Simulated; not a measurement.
# Preparing Li4ZrO4 (Cmcm) as a host crystal, part 3 of 4

Aim: the runs on the perfect crystal Li4ZrO4 (Cmcm) that a defect calculation needs first.

Plane-wave PAW DFT, PBEsol; relaxation of the host's cell and atoms; PAW set soft_1 (the session's first sound run).

So far. Step 3 (Dielectric tensors of the host): The principal values of the electronic dielectric tensor are 3.22, 3.39 and 3.42. The principal values of the static dielectric tensor are 7.48, 7.82 and 8.13.

## (6) Defect free supercell relaxed from its symmetric sites

This cell, the one that will hold the defects, is built from the relaxed host. Its coarser k-points can move the atoms a little, so it is relaxed from the symmetric sites, as the reference for the test of stability.

This step: plane-wave PAW DFT, PBEsol; relaxation of the defect-free supercell from its symmetric sites; PAW set soft_1.

pristine.symmetric/input.yaml

```yaml
crystal:
  lattice:
    - [0.0, 7.3119152029, 6.3715415777]
    - [8.1557743285, 0.0, 6.3715415777]
    - [8.1557743285, 7.3119152029, 0.0]
  atoms:
    - { symbol: Li, position: [0.0781840983, 0.9218159017, 0.4218159017] }
    - { symbol: Li, position: [0.0781840983, 0.9218159017, 0.9218159017] }
    - { symbol: Li, position: [0.5781840983, 0.4218159017, 0.4218159017] }
    - { symbol: Li, position: [0.5781840983, 0.4218159017, 0.9218159017] }
    - { symbol: Li, position: [0.3281840983, 0.1718159017, 0.1718159017] }
    - { symbol: Li, position: [0.3281840983, 0.1718159017, 0.6718159017] }
    - { symbol: Li, position: [0.8281840983, 0.6718159017, 0.1718159017] }
    - { symbol: Li, position: [0.8281840983, 0.6718159017, 0.6718159017] }
    - { symbol: Li, position: [0.4250669789, 0.8249330211, 0.3179324006] }
    - { symbol: Li, position: [0.4250669789, 0.8249330211, 0.8179324006] }
    - { symbol: Li, position: [0.9250669789, 0.3249330211, 0.3179324006] }
    - { symbol: Li, position: [0.9250669789, 0.3249330211, 0.8179324006] }
    - { symbol: Li, position: [0.4320675994, 0.3179324006, 0.3249330211] }
    - { symbol: Li, position: [0.4320675994, 0.3179324006, 0.8249330211] }
    - { symbol: Li, position: [0.9320675994, 0.8179324006, 0.3249330211] }
    - { symbol: Li, position: [0.9320675994, 0.8179324006, 0.8249330211] }
    - { symbol: Li, position: [0.0679324006, 0.1820675994, 0.1750669789] }
    - { symbol: Li, position: [0.0679324006, 0.1820675994, 0.6750669789] }
    - { symbol: Li, position: [0.5679324006, 0.6820675994, 0.1750669789] }
    - { symbol: Li, position: [0.5679324006, 0.6820675994, 0.6750669789] }
    - { symbol: Li, position: [0.0749330211, 0.6750669789, 0.1820675994] }
    - { symbol: Li, position: [0.0749330211, 0.6750669789, 0.6820675994] }
    - { symbol: Li, position: [0.5749330211, 0.1750669789, 0.1820675994] }
    - { symbol: Li, position: [0.5749330211, 0.1750669789, 0.6820675994] }
    - { symbol: Li, position: [0.4218159017, 0.5781840983, 0.0781840983] }
    - { symbol: Li, position: [0.4218159017, 0.5781840983, 0.5781840983] }
    - { symbol: Li, position: [0.9218159017, 0.0781840983, 0.0781840983] }
    - { symbol: Li, position: [0.9218159017, 0.0781840983, 0.5781840983] }
    - { symbol: Li, position: [0.1718159017, 0.3281840983, 0.3281840983] }
    - { symbol: Li, position: [0.1718159017, 0.3281840983, 0.8281840983] }
    - { symbol: Li, position: [0.6718159017, 0.8281840983, 0.3281840983] }
    - { symbol: Li, position: [0.6718159017, 0.8281840983, 0.8281840983] }
    - { symbol: Zr, position: [0.2011450127, 0.5488549873, 0.4511450127] }
    - { symbol: Zr, position: [0.2011450127, 0.5488549873, 0.9511450127] }
    - { symbol: Zr, position: [0.7011450127, 0.0488549873, 0.4511450127] }
    - { symbol: Zr, position: [0.7011450127, 0.0488549873, 0.9511450127] }
    - { symbol: Zr, position: [0.2988549873, 0.9511450127, 0.0488549873] }
    - { symbol: Zr, position: [0.2988549873, 0.9511450127, 0.5488549873] }
    - { symbol: Zr, position: [0.7988549873, 0.4511450127, 0.0488549873] }
    - { symbol: Zr, position: [0.7988549873, 0.4511450127, 0.5488549873] }
    - { symbol: O, position: [0.2613424094, 0.9886575906, 0.2215320158] }
    - { symbol: O, position: [0.2613424094, 0.9886575906, 0.7215320158] }
    - { symbol: O, position: [0.7613424094, 0.4886575906, 0.2215320158] }
    - { symbol: O, position: [0.7613424094, 0.4886575906, 0.7215320158] }
    - { symbol: O, position: [0.0284679842, 0.7215320158, 0.4886575906] }
    - { symbol: O, position: [0.0284679842, 0.7215320158, 0.9886575906] }
    - { symbol: O, position: [0.5284679842, 0.2215320158, 0.4886575906] }
    - { symbol: O, position: [0.5284679842, 0.2215320158, 0.9886575906] }
    - { symbol: O, position: [0.357298876, 0.1535740583, 0.3464259417] }
    - { symbol: O, position: [0.357298876, 0.1535740583, 0.8464259417] }
    - { symbol: O, position: [0.857298876, 0.6535740583, 0.3464259417] }
    - { symbol: O, position: [0.857298876, 0.6535740583, 0.8464259417] }
    - { symbol: O, position: [0.0964259417, 0.892701124, 0.107298876] }
    - { symbol: O, position: [0.0964259417, 0.892701124, 0.607298876] }
    - { symbol: O, position: [0.5964259417, 0.392701124, 0.107298876] }
    - { symbol: O, position: [0.5964259417, 0.392701124, 0.607298876] }
    - { symbol: O, position: [0.4035740583, 0.607298876, 0.392701124] }
    - { symbol: O, position: [0.4035740583, 0.607298876, 0.892701124] }
    - { symbol: O, position: [0.9035740583, 0.107298876, 0.392701124] }
    - { symbol: O, position: [0.9035740583, 0.107298876, 0.892701124] }
    - { symbol: O, position: [0.142701124, 0.3464259417, 0.1535740583] }
    - { symbol: O, position: [0.142701124, 0.3464259417, 0.6535740583] }
    - { symbol: O, position: [0.642701124, 0.8464259417, 0.1535740583] }
    - { symbol: O, position: [0.642701124, 0.8464259417, 0.6535740583] }
    - { symbol: O, position: [0.4715320158, 0.7784679842, 0.0113424094] }
    - { symbol: O, position: [0.4715320158, 0.7784679842, 0.5113424094] }
    - { symbol: O, position: [0.9715320158, 0.2784679842, 0.0113424094] }
    - { symbol: O, position: [0.9715320158, 0.2784679842, 0.5113424094] }
    - { symbol: O, position: [0.2386575906, 0.5113424094, 0.2784679842] }
    - { symbol: O, position: [0.2386575906, 0.5113424094, 0.7784679842] }
    - { symbol: O, position: [0.7386575906, 0.0113424094, 0.2784679842] }
    - { symbol: O, position: [0.7386575906, 0.0113424094, 0.7784679842] }
basis:
  ecutwfc: 420
  xc_grid: 2
hamiltonian:
  xc: pbesol
  pseudopotentials: { kind: paw, paw: { folder: soft_1 }, xc_functional: pbe }
kpoints:
  mp_grid: { grid: [1, 1, 1], shift: [0.25, 0.25, 0.25] }
scf:
  occupations: { method: fermi_dirac, width: 0.01 }
  max_iter: 80
output:
  forces: true
relax:
  f_tol: 0.01
  max_steps: 60
  escape_saddle: false
checkpoint:
  write: "../pristine.symmetric.run"
  compress: false
  write_wavefunctions: false
  write_every: 100000
```

Launch:

```console
$ dft run input.yaml --threads 4 --pin off --max-ram 7536MiB --backend cpu --events-out ev --progress --plain --runs-dir out
```

Numbers of over 12 decimals in the logs are rounded to 6 here.

Output:

```text
[...]
Crystal: 72 atoms, lattice volume = 759.925 Å³
Basis set: ecut = 420 eV, 14871 PW (Γ), exchange–correlation on 144×144×150 points (8 copies of the dense FFT grid, shifted against one another)
Bands: 264, of which v1, the nominal top of the filled ones, is band 192 counted from 1 (191 counted from 0)
Symmetry: 8 space group operations
k-points: 1
[...]
SCF iter   1: F=—  HF=-57570.316627 eV  |F-HF|=—  |Δ(HF+E_count)|=         —  Δρ=5.40e-2  dr2=2.29e1  ethr=3.10e-3  ⟨swp⟩=6.0  Hψ=1139  notcnv=0
[...]
SCF iter   7: F=-57566.001004 eV  HF=-57566.001004 eV  |F-HF|=1.97e-7  |Δ(HF+E_count)|=   7.59e-6  Δρ=8.18e-6  dr2=5.22e-7  ethr=6.51e-10  ⟨swp⟩=4.0  Hψ=675  notcnv=0
SCF 1 converged in 7 iterations: F = -57566.001004 eV  dr2 = 5.22e-7
[...]
relax step   1: F+E_penalty+E_count = -57566.00100402 eV  Δ(F+E_penalty+E_count) = +0.000e0 eV  max|allowed force component| = 2.218e-2 eV/Å  Δτ_max = 0.0000 Å  (7 SCF iters, dr2 threshold 2.50e-6 eV, accepted)
[...]
SCF iter   6: F=-57566.001202 eV  HF=-57566.001202 eV  |F-HF|=1.46e-11  |Δ(HF+E_count)|=  3.64e-10  Δρ=1.26e-7  dr2=1.31e-10  ethr=1.00e-12  ⟨swp⟩=1.0  Hψ=619  notcnv=0
SCF 2 converged in 6 iterations: F = -57566.001202 eV  dr2 = 1.31e-10
relax step   2: F+E_penalty+E_count = -57566.00120190 eV  Δ(F+E_penalty+E_count) = -1.979e-4 eV  max|allowed force component| = 5.047e-3 eV/Å  Δτ_max = 0.0013 Å  (6 SCF iters, accepted)
SCF converged after 6 iterations
Free energy (F): -57566.001202 eV
[...]
Internal energy: -57566.001202 eV  (E = F + TS)
E sigma→0 (E₀):  -57566.001202 eV
Fermi energy:    6.646033 eV
[...]
--- Forces (eV/Å), atoms counted from 1 ---
  atom   1  Li    -0.00073637    -0.00170761    -0.00038305
  atom   2  Li    -0.00073637    -0.00170761    -0.00038305
  atom   3  Li    -0.00073637    -0.00170761    -0.00038305
  atom   4  Li    -0.00073637    -0.00170761    -0.00038305
  atom   5  Li    -0.00009639    -0.00193427     0.00223698
  atom   6  Li    -0.00009639    -0.00193427     0.00223698
  atom   7  Li    -0.00009639    -0.00193427     0.00223698
  atom   8  Li    -0.00009639    -0.00193427     0.00223698
  atom   9  Li    -0.00008433     0.00420062     0.00037654
  atom  10  Li    -0.00008433     0.00420062     0.00037654
  atom  11  Li    -0.00008433     0.00420062     0.00037654
  atom  12  Li    -0.00008433     0.00420062     0.00037654
  atom  13  Li     0.00158507    -0.00063558     0.00004708
  atom  14  Li     0.00158507    -0.00063558     0.00004708
  atom  15  Li     0.00158507    -0.00063558     0.00004708
  atom  16  Li     0.00158507    -0.00063558     0.00004708
  atom  17  Li    -0.00158507     0.00063558    -0.00004708
  atom  18  Li    -0.00158507     0.00063558    -0.00004708
  atom  19  Li    -0.00158507     0.00063558    -0.00004708
  atom  20  Li    -0.00158507     0.00063558    -0.00004708
  atom  21  Li     0.00008433    -0.00420062    -0.00037654
  atom  22  Li     0.00008433    -0.00420062    -0.00037654
  atom  23  Li     0.00008433    -0.00420062    -0.00037654
  atom  24  Li     0.00008433    -0.00420062    -0.00037654
  atom  25  Li     0.00073637     0.00170761     0.00038305
  atom  26  Li     0.00073637     0.00170761     0.00038305
  atom  27  Li     0.00073637     0.00170761     0.00038305
  atom  28  Li     0.00073637     0.00170761     0.00038305
  atom  29  Li     0.00009639     0.00193427    -0.00223698
  atom  30  Li     0.00009639     0.00193427    -0.00223698
  atom  31  Li     0.00009639     0.00193427    -0.00223698
  atom  32  Li     0.00009639     0.00193427    -0.00223698
  atom  33  Zr     0.00116134     0.00096977    -0.00079933
  atom  34  Zr     0.00116134     0.00096977    -0.00079933
  atom  35  Zr     0.00116134     0.00096977    -0.00079933
  atom  36  Zr     0.00116134     0.00096977    -0.00079933
  atom  37  Zr    -0.00116134    -0.00096977     0.00079933
  atom  38  Zr    -0.00116134    -0.00096977     0.00079933
  atom  39  Zr    -0.00116134    -0.00096977     0.00079933
  atom  40  Zr    -0.00116134    -0.00096977     0.00079933
[...]
atom  61  O     -0.00181674    -0.00139122    -0.00143785
  atom  62  O     -0.00181674    -0.00139122    -0.00143785
  atom  63  O     -0.00181674    -0.00139122    -0.00143785
  atom  64  O     -0.00181674    -0.00139122    -0.00143785
  atom  65  O      0.00002965    -0.00504729    -0.00031891
  atom  66  O      0.00002965    -0.00504729    -0.00031891
  atom  67  O      0.00002965    -0.00504729    -0.00031891
  atom  68  O      0.00002965    -0.00504729    -0.00031891
  atom  69  O      0.00023849    -0.00153211     0.00276613
  atom  70  O      0.00023849    -0.00153211     0.00276613
  atom  71  O      0.00023849    -0.00153211     0.00276613
  atom  72  O      0.00023849    -0.00153211     0.00276613
  max |Σ_I F_I| component: 6.94e-18 eV/Å
--- Relaxed structure (2 steps of the walk, 2 accepted, 0 SCFs on fresh bases) ---
  F+E_penalty+E_count = -57566.00120190 eV   max|allowed force component| = 5.047e-3 eV/Å
  atoms:
    - { symbol: Li, position: [0.078199, 0.921822, 0.421830] }
    - { symbol: Li, position: [0.078199, 0.921822, 0.921830] }
    - { symbol: Li, position: [0.578199, 0.421822, 0.421830] }
    - { symbol: Li, position: [0.578199, 0.421822, 0.921830] }
    - { symbol: Li, position: [0.328139, 0.171803, 0.171883] }
    - { symbol: Li, position: [0.328139, 0.171803, 0.671883] }
    - { symbol: Li, position: [0.828139, 0.671803, 0.171883] }
    - { symbol: Li, position: [0.828139, 0.671803, 0.671883] }
    - { symbol: Li, position: [0.425069, 0.824939, 0.317849] }
    - { symbol: Li, position: [0.425069, 0.824939, 0.817849] }
    - { symbol: Li, position: [0.925069, 0.324939, 0.317849] }
    - { symbol: Li, position: [0.925069, 0.324939, 0.817849] }
    - { symbol: Li, position: [0.432134, 0.317858, 0.324998] }
    - { symbol: Li, position: [0.432134, 0.317858, 0.824998] }
    - { symbol: Li, position: [0.932134, 0.817858, 0.324998] }
    - { symbol: Li, position: [0.932134, 0.817858, 0.824998] }
    - { symbol: Li, position: [0.067866, 0.182142, 0.175002] }
    - { symbol: Li, position: [0.067866, 0.182142, 0.675002] }
    - { symbol: Li, position: [0.567866, 0.682142, 0.175002] }
    - { symbol: Li, position: [0.567866, 0.682142, 0.675002] }
    - { symbol: Li, position: [0.074931, 0.675061, 0.182151] }
    - { symbol: Li, position: [0.074931, 0.675061, 0.682151] }
    - { symbol: Li, position: [0.574931, 0.175061, 0.182151] }
    - { symbol: Li, position: [0.574931, 0.175061, 0.682151] }
    - { symbol: Li, position: [0.421801, 0.578178, 0.078170] }
    - { symbol: Li, position: [0.421801, 0.578178, 0.578170] }
    - { symbol: Li, position: [0.921801, 0.078178, 0.078170] }
    - { symbol: Li, position: [0.921801, 0.078178, 0.578170] }
    - { symbol: Li, position: [0.171861, 0.328197, 0.328117] }
    - { symbol: Li, position: [0.171861, 0.328197, 0.828117] }
    - { symbol: Li, position: [0.671861, 0.828197, 0.328117] }
    - { symbol: Li, position: [0.671861, 0.828197, 0.828117] }
    - { symbol: Zr, position: [0.201051, 0.548985, 0.451159] }
    - { symbol: Zr, position: [0.201051, 0.548985, 0.951159] }
    - { symbol: Zr, position: [0.701051, 0.048985, 0.451159] }
    - { symbol: Zr, position: [0.701051, 0.048985, 0.951159] }
    - { symbol: Zr, position: [0.298949, 0.951015, 0.048841] }
    - { symbol: Zr, position: [0.298949, 0.951015, 0.548841] }
    - { symbol: Zr, position: [0.798949, 0.451015, 0.048841] }
    - { symbol: Zr, position: [0.798949, 0.451015, 0.548841] }
    - { symbol: O, position: [0.261279, 0.988681, 0.221481] }
    - { symbol: O, position: [0.261279, 0.988681, 0.721481] }
    - { symbol: O, position: [0.761279, 0.488681, 0.221481] }
    - { symbol: O, position: [0.761279, 0.488681, 0.721481] }
    - { symbol: O, position: [0.028431, 0.721542, 0.488785] }
    - { symbol: O, position: [0.028431, 0.721542, 0.988785] }
    - { symbol: O, position: [0.528431, 0.221542, 0.488785] }
    - { symbol: O, position: [0.528431, 0.221542, 0.988785] }
    - { symbol: O, position: [0.357295, 0.153539, 0.346506] }
    - { symbol: O, position: [0.357295, 0.153539, 0.846506] }
    - { symbol: O, position: [0.857295, 0.653539, 0.346506] }
    - { symbol: O, position: [0.857295, 0.653539, 0.846506] }
    - { symbol: O, position: [0.096408, 0.892723, 0.107327] }
    - { symbol: O, position: [0.096408, 0.892723, 0.607327] }
    - { symbol: O, position: [0.596408, 0.392723, 0.107327] }
    - { symbol: O, position: [0.596408, 0.392723, 0.607327] }
    - { symbol: O, position: [0.403592, 0.607277, 0.392673] }
    - { symbol: O, position: [0.403592, 0.607277, 0.892673] }
    - { symbol: O, position: [0.903592, 0.107277, 0.392673] }
    - { symbol: O, position: [0.903592, 0.107277, 0.892673] }
    - { symbol: O, position: [0.142705, 0.346461, 0.153494] }
    - { symbol: O, position: [0.142705, 0.346461, 0.653494] }
    - { symbol: O, position: [0.642705, 0.846461, 0.153494] }
    - { symbol: O, position: [0.642705, 0.846461, 0.653494] }
    - { symbol: O, position: [0.471569, 0.778458, 0.011215] }
    - { symbol: O, position: [0.471569, 0.778458, 0.511215] }
    - { symbol: O, position: [0.971569, 0.278458, 0.011215] }
    - { symbol: O, position: [0.971569, 0.278458, 0.511215] }
    - { symbol: O, position: [0.238721, 0.511319, 0.278519] }
    - { symbol: O, position: [0.238721, 0.511319, 0.778519] }
    - { symbol: O, position: [0.738721, 0.011319, 0.278519] }
    - { symbol: O, position: [0.738721, 0.011319, 0.778519] }
```

Run time: 9.1 s. Hardware: 4 threads of Arm Neoverse V2, shared host; peak memory 1.4 GiB.

No atom moved by 0.005 Å in the relaxation.

(Part 3 of 4 ends here.)

[Logs are printed without paths, hosts, clocks, repeated set-up lines and the standing remarks that a program may print on its own settings, such as how far it seeks lower states.]

[Hosts, paths, dates, database ids (printed as entryN), source tags and the programs' standing remarks are cut or masked in the printed files.]

[Runs of the host that timed out are not shown.]

[For some hosts the program warned that the k-mesh of the response run may be too coarse for force constants and the static dielectric constant; such warnings are not always shown.]
